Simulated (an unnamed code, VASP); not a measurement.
# Cross-check of MoWSe2S2 (2H-WSSe under 2H-MoSSe, AC) between VASP and the unnamed code

Wanted: the spread between two codes on one cell, functional and k mesh. Of the first pair: The structure shown is the start of the unnamed-code relaxation below; VASP solves that cell, so the two are compared at the walk's first step.

Method: plane waves, with VASP 6.6.1 beside it; PBE with D3(BJ), in the unnamed code.

**1. Set-up**

The cell holds 6 atoms: 2 Se, 1 W, 2 S and 1 Mo. Its edges and angles: a = 3.250 Å, b = 3.250 Å, c = 51.048 Å, α = 90.0°, β = 90.0°, γ = 120.0°. Vacuum lies along c.

**2. The unnamed code: relaxation, PBE with D3(BJ)**

The unnamed code runs on its default PAW (the set named soft_2) files.

The two programs are compared at the cell with which this relaxation starts, whose forces are those of its first step.

Input file input.yaml:

```yaml
crystal:
  lattice:
    - [3.25, 0.0, 0.0]
    - [-1.625, 2.8145825623, 0.0]
    - [0.0, 0.0, 51.0478841844]
  atoms:
    - { symbol: Se, position: [0.3333333333, 0.6666666667, 0.4015837351] }
    - { symbol: W, position: [0.0, 0.0, 0.4390136886] }
    - { symbol: S, position: [0.3333333333, 0.6666666667, 0.4722000371] }
    - { symbol: Se, position: [0.0, 0.0, 0.5319478611] }
    - { symbol: Mo, position: [0.6666666667, 0.3333333333, 0.5673739223] }
    - { symbol: S, position: [0.0, 0.0, 0.5984162649] }
  periodic: [true, true, false]
kpoints:
  mp_grid: { grid: [12, 12, 1] }
hamiltonian:
  xc: pbe
  dispersion: d3bj
scf:
  occupations: { method: fermi_dirac, width: 0.05 }
  convergence: { dr2_threshold: 1.0e-09 }
relax:
  f_tol: 0.004
  max_steps: 90
  cell: {}
output:
  write_potential: true
  write_density: true
  volumetric_format: npy
```

Launch:

```bash
$ dft run input.yaml --threads 2 --pin off --max-ram 3072MiB --backend cpu --events-out ev --progress --plain --runs-dir out
```

Numbers of over 12 decimals in the logs are rounded to 6 here.

The log of the run:

```text
Warning: relax.cell: scf.convergence.dr2_threshold = 1e-9 eV is looser than the 1.49284308522e-10 eV advised for a relaxation that steers and ends on the stress (1e-10 eV for each atom of the cell: 6, times the square of relax.cell.stress_2d_tol = 0.05 N/m over 20.0 Å (the atoms' height at the walk's start and 5 Å past either face), 2.494e-2 GPa, over a crystal's default 0.05). What an SCF threshold leaves in a stress goes as its square root, and in the free energy as the threshold itself, and one threshold admits the most on a small cell: [figures from the program's tests cut] Set scf.convergence.dr2_threshold to 1.49284308522e-10 eV or tighter. [rest of the remark cut]
Engine: dft, x86_64-unknown-linux-gnu
Pseudopotentials: kind: paw
Pseudopotential: Se, paw, valence charge 16, recommended cutoff 420 eV (normal), Se.paw
Pseudopotential: W, paw, valence charge 14, recommended cutoff 420 eV (normal), W.paw
Pseudopotential: S, paw, valence charge 6, recommended cutoff 420 eV (normal), S.paw
Pseudopotential: Mo, paw, valence charge 14, recommended cutoff 420 eV (normal), Mo.paw
Functional definition: PBE
  parameter kappa = 0.804
  parameter beta = 0.066725
  exchange = pbe_x(kappa = kappa, mu = beta*pi^2/3)
  correlation = pbe_c(beta = beta)
Crystal: 6 atoms, lattice volume = 466.955 Å³
Basis set: ecut = 420 eV, 9315 PW (Γ), exchange–correlation on 48×48×720 points (8 copies of the dense FFT grid, shifted against one another)
Bands: 44, of which v1, the nominal top of the filled ones, is band 36 counted from 1 (35 counted from 0)
Symmetry: 6 space group operations
Space group: P3m1 (ITA 156), of the structure as read, at distance tolerance 7.8e-5 Å
k-points: 19 of 144 (time reversal used)
Non-local potential: Se, projectors of the file, l = 0: 2, l = 1: 2, l = 2: 3, l = 3: 1
Non-local potential: W, projectors of the file, l = 0: 3, l = 1: 2, l = 2: 2, l = 3: 1
Non-local potential: S, projectors of the file, l = 0: 2, l = 1: 2, l = 2: 2
Non-local potential: Mo, projectors of the file, l = 0: 3, l = 1: 2, l = 2: 2, l = 3: 1
PAW form: soft (Blöchl's): semilocal exchange-correlation on the pseudo side does not see the compensation charge
PAW one-centre angular grid: Se, 590 points (default); XC on 64 Gauss nodes
PAW one-centre angular grid: W, 590 points (default); XC on 64 Gauss nodes
PAW one-centre angular grid: S, 110 points (default); XC on 64 Gauss nodes
PAW one-centre angular grid: Mo, 590 points (default); XC on 64 Gauss nodes
Initial density: superposition of atomic densities (neutral atoms: chi_scale 0, normalization atom), corrected by the library's trained network
Initial wavefunctions: pseudopotential atomic-orbital guess
Functional: x = pbe(κ = 0.804, μ = 0.219515), c = pbe(β = 0.066725)
SCF iter   1: F=—  HF=-28089.089387 eV  |F-HF|=—  |Δ(HF+E_count)|=         —  Δρ=3.28e-3  dr2=3.03e-1  ethr=1.77e-3  ⟨swp⟩=15.5  Hψ=5155  notcnv=0
preconditioner: auto → Resta (q_TF=auto, 1.998 Å⁻¹)  ε∞=2.8  [insulator: Δε(μ)=0.637 eV  Ē_g=7.660 eV  σ=0.050 eV  W_gap=1.00  n_scr=32 (ndim 8)  ℏωp=10.3 eV  f_vac=0.731  D(μ)=0.00/eV (n_scr^D=0)  ε∞_Penn≈2.8  vacuum switching on, ρ_ref=4.3e-3 e/Å³]
SCF iter   2: F=—  HF=-28089.145984 eV  |F-HF|=—  |Δ(HF+E_count)|=   5.66e-2  Δρ=4.20e-3  dr2=9.88e-1  ethr=4.20e-4  ⟨swp⟩=4.1  Hψ=1658  notcnv=0  defer=41  recentre
SCF iter   3: F=—  HF=-28089.077590 eV  |F-HF|=—  |Δ(HF+E_count)|=   6.84e-2  Δρ=1.73e-3  dr2=1.77e-2  ethr=4.20e-4  ⟨swp⟩=3.7  Hψ=1672  notcnv=0  defer=39
SCF iter   4: F=—  HF=-28089.084059 eV  |F-HF|=—  |Δ(HF+E_count)|=   6.47e-3  Δρ=6.56e-4  dr2=9.15e-3  ethr=2.46e-5  ⟨swp⟩=3.6  Hψ=2006  notcnv=0  defer=37
SCF iter   5: F=—  HF=-28089.083131 eV  |F-HF|=—  |Δ(HF+E_count)|=   9.28e-4  Δρ=2.10e-4  dr2=8.09e-4  ethr=1.27e-5  ⟨swp⟩=2.7  Hψ=1113  notcnv=0  defer=37
SCF iter   6: F=—  HF=-28089.083037 eV  |F-HF|=—  |Δ(HF+E_count)|=   9.46e-5  Δρ=1.46e-4  dr2=1.64e-4  ethr=1.12e-6  ⟨swp⟩=3.4  Hψ=1411  notcnv=0  defer=37
SCF iter   7: F=—  HF=-28089.083042 eV  |F-HF|=—  |Δ(HF+E_count)|=   5.89e-6  Δρ=1.20e-4  dr2=3.61e-4  ethr=2.28e-7  ⟨swp⟩=3.0  Hψ=1717  notcnv=0  defer=37
SCF iter   8: F=—  HF=-28089.083024 eV  |F-HF|=—  |Δ(HF+E_count)|=   1.83e-5  Δρ=2.74e-5  dr2=6.86e-6  ethr=2.28e-7  ⟨swp⟩=3.0  Hψ=1290  notcnv=0  defer=37
[...]
SCF 6 converged in 10 iterations: F = -28089.760188 eV  dr2 = 2.13e-10
relax step   6: F+E_penalty+E_count = -28089.76018766 eV  Δ(F+E_penalty+E_count) = -1.148e-5 eV  max|allowed force component| = 1.466e-3 eV/Å  Δτ_max = 0.0036 Å  P = -0.003 N/m  Ω = 457.888 Å³  energy of the carried Pulay correction = +2.956e-4 eV  fix = [c, alpha, beta]  reactions: c -0.000 N/m  (10 SCF iters, accepted)
Initial wavefunctions: pseudopotential atomic-orbital guess (no wavefunctions were taken with the density)
iter 1 solved again at ethr=8.10e-8 eV; its pass at ethr=3.10e-3 eV (dr2=5.83e-5 eV) is discarded
SCF iter   1: F=—  HF=-28089.759932 eV  |F-HF|=—  |Δ(HF+E_count)|=         —  Δρ=1.49e-5  dr2=1.47e-7  ethr=8.10e-8  ⟨swp⟩=7.1  Hψ=10019  notcnv=0
preconditioner: auto → Resta (q_TF=auto, 2.004 Å⁻¹)  ε∞=2.6  [insulator: Δε(μ)=1.032 eV  Ē_g=8.259 eV  σ=0.050 eV  W_gap=1.00  n_scr=32 (ndim 8)  ℏωp=10.4 eV  f_vac=0.742  D(μ)=0.00/eV (n_scr^D=0)  ε∞_Penn≈2.6  vacuum switching on, ρ_ref=4.9e-3 e/Å³]
SCF iter   2: F=—  HF=-28089.759847 eV  |F-HF|=—  |Δ(HF+E_count)|=   8.50e-5  Δρ=7.57e-6  dr2=3.74e-8  ethr=2.05e-10  ⟨swp⟩=4.6  Hψ=2425  notcnv=0
SCF iter   3: F=—  HF=-28089.759847 eV  |F-HF|=—  |Δ(HF+E_count)|=   2.74e-8  Δρ=1.41e-6  dr2=1.10e-8  ethr=5.20e-11  ⟨swp⟩=3.0  Hψ=1714  notcnv=0
SCF iter   4: F=—  HF=-28089.759847 eV  |F-HF|=—  |Δ(HF+E_count)|=  6.26e-10  Δρ=7.54e-7  dr2=7.71e-9  ethr=1.53e-11  ⟨swp⟩=3.4  Hψ=1575  notcnv=0
SCF iter   5: F=-28089.759847 eV  HF=-28089.759847 eV  |F-HF|=5.53e-10  |Δ(HF+E_count)|=  3.42e-10  Δρ=3.09e-7  dr2=8.51e-10  ethr=1.39e-12  ⟨swp⟩=15.3  Hψ=7528  notcnv=0
SCF 7 converged in 5 iterations: F = -28089.759847 eV  dr2 = 8.51e-10
relax step   7: F+E_penalty+E_count = -28089.75984673 eV  Δ(F+E_penalty+E_count) = +3.409e-4 eV  max|allowed force component| = 1.391e-3 eV/Å  Δτ_max = 0.0000 Å  P = +0.001 N/m  Ω = 457.888 Å³  fix = [c, alpha, beta]  reactions: c +0.000 N/m  stress off target by 1.37e-3 N/m on what of the cell is left free  SCF on the basis re-selected at this cell (its energy is not comparable with the rows above)  (5 SCF iters)
basis re-selected at this cell: Δ(F+E_penalty+E_count) = +3.409e-4 eV, ΔP = +0.004 N/m vs the last step (what re-selecting the basis moved, of the pressure what is left beyond the Pulay correction that the steps carried, after the strain that the cell walked since its last selection, with what the two solves' SCF thresholds leave and, on support functions, any second-order correction that the steps lacked; it is no m [...]
WARN: The output density's exchange-correlation potential varies sharply where the density is thin. Do not read a vacuum level from v_tot or v_xc, or from such a field of the output density. On a cell that repeats whose density bears no net charge and no dipole along the vacuum's axis use v_es (v_loc + v_h of the components); under efield.dipole_correction with no amplitude use v_es + v_field, which holds any externa [...]
SCF converged after 5 iterations
Free energy (F): -28089.759847 eV
Harris-Foulkes:  -28089.759847 eV  (|F-HF|=5.53e-10)
Internal energy: -28089.759845 eV  (E = F + TS)
E sigma→0 (E₀):  -28089.759846 eV
Entropy (-TS):   -0.000002 eV (-0.000 meV/atom)
Fermi energy:    -4.603586 eV
--- Per-component energies (eV) ---
  E_band       = -2240.006379
  E_kinetic    = 1346.409605
  E_local      = -471757.175530  (includes V_loc(G=0)·N_el)
  E_nonlocal   = -990.803670
  E_hartree    = 234922.462968
  E_xc         = -855.345745
  E_vxc        = -842.168788  (∫ρ·V_xc dr)
  E_paw        = -16787.042614  (= ΣΔE_a)
  E_vpaw       = 158.810784  (= ΣTr[D̂ρ^β])
  E_aug_tail   = -0.001219  (compensation charges beyond the density's cutoff)
  E_ewald      = 226034.073382
  E_disp       = -2.337021  (pairwise vdW)
  E_smearing   = -0.000002  (= −TS)
  E_closure    = 0.000000  (closes the sum)
  Σ components = -28089.759847   (vs F -28089.759847, Δ=0.00e0)
--- Forces (eV/Å), atoms counted from 1 ---
  atom   1  Se     0.00000000    -0.00000000     0.00103638
  atom   2  W      0.00000000     0.00000000     0.00010047
  atom   3  S      0.00000000    -0.00000000    -0.00139148
  atom   4  Se     0.00000000    -0.00000000     0.00027683
  atom   5  Mo     0.00000000    -0.00000000    -0.00015051
  atom   6  S      0.00000000    -0.00000000     0.00012361
  max |Σ_I F_I| component: 4.71e-6 eV/Å
--- 2D stress c σ (N/m, compression-positive) ---
        0.001372      -0.000000       0.000000
       -0.000000       0.001372       0.000000
        0.000000       0.000000       0.000000
  P = ½ c Tr σ = 0.0014 N/m
--- Band table (eV; the first three rows and the last of 19) ---
  k-point 0: bands = [... 32 lower, -6.4134, -6.4134, -5.7012, -5.0809, -2.8292, -2.8292, -2.5671, -2.5671, ... 4 higher]
  k-point 1: bands = [... 32 lower, -6.5530, -6.4198, -5.6811, -5.2041, -2.9913, -2.8833, -2.7892, -2.5422, ... 4 higher]
  k-point 2: bands = [... 32 lower, -6.7897, -6.5077, -5.9355, -5.5276, -3.5691, -3.0974, -3.0297, -2.7305, ... 4 higher]
  k-point 18: bands = [... 32 lower, -8.1878, -7.4011, -5.7872, -5.2463, -3.9620, -3.5999, -2.7679, -2.5288, ... 4 higher]
  the weakly bound empty levels are not read free of the cell's end (no_gap_told)
--- Relaxed structure (6 steps of the walk, 6 accepted, 1 SCFs on fresh bases) ---
  F+E_penalty+E_count = -28089.75984673 eV   max|allowed force component| = 1.391e-3 eV/Å   (the final SCF, on the basis selected at the relaxed cell)
  cell:  # Å, volume = 457.8876 Å³
    - [3.218290, 0, 0]
    - [-1.609145, 2.787121, 0]
    - [0, 0, 51.0478841844]
  atoms:
    - { symbol: Se, position: [0.333333, 0.666667, 0.408127] }
    - { symbol: W, position: [-8.635067969261896e-17, 2.0045693500086683e-17, 0.441794] }
    - { symbol: S, position: [0.333333, 0.666667, 0.471989] }
    - { symbol: Se, position: [-8.635067969261896e-17, 2.0045693500086683e-17, 0.530595] }
    - { symbol: Mo, position: [0.666667, 0.333333, 0.563996] }
    - { symbol: S, position: [-8.635067969261896e-17, 2.0045693500086683e-17, 0.594035] }
```

The job ended after 7.1 min (2 threads of Intel Xeon at 2.50GHz (Skylake/Cascade Lake), shared host; peak memory 0.88 GiB).

The column dr2 measures how far the density is from self-consistency, as an energy; F and HF (Harris–Foulkes) agree once it is small.

[end of part 1 of 2]

[Lines on the potential files, build, host, timing and source positions are cut from VASP's logs without a mark.]

[Logs are printed without paths, hosts, clocks, repeated set-up lines and the standing remarks that a program may print on its own settings, such as how far it seeks lower states.]

[Hosts, paths, dates, database ids (printed as entryN), source tags and the programs' standing remarks are cut or masked in the printed files.]

[VASP runs that did not converge can be left out without a line of their own.]
